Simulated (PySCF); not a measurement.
Gas-phase reaction: 2 SnH3F + F2 ⇌ 2 SnH2F2 + H2

Energies from PySCF, thermal terms from the rigid-rotor harmonic-oscillator model, ideal gas at 1 bar. † marks an energy on the PBE0/def2-TZVP geometry and frequencies. CCSD(T) freezes the core. All species are closed-shell singlets. B3LYP is the form with VWN-RPA correlation. Sn: scalar-relativistic def2 core potential, no spin-orbit coupling. SnH3F, SnH2F2: computed as isolated molecules; such fragments, hydroxides, amides, oligomers or adducts are transient or little studied in the gas. CCSD(T) isn't extrapolated to the basis-set limit.

```json
[
 {"level": "B3LYP/def2-TZVP†", "ΔH°(298 K), kJ": "-627"},
 {"level": "CCSD(T)/def2-SVP†", "ΔH°(298 K), kJ": "(withheld)"},
 {"level": "HF/def2-TZVP†", "ΔH°(298 K), kJ": "-667"},
 {"level": "M06-2X/def2-TZVP†", "ΔH°(298 K), kJ": "(withheld)"},
 {"level": "ωB97X-V/def2-TZVP†", "ΔH°(298 K), kJ": "-631"}
]
```

**Question.** What belongs in the gaps?

**Answer.** 
- CCSD(T)/def2-SVP†, ΔH°(298 K), kJ: -598
- M06-2X/def2-TZVP†, ΔH°(298 K), kJ: -680
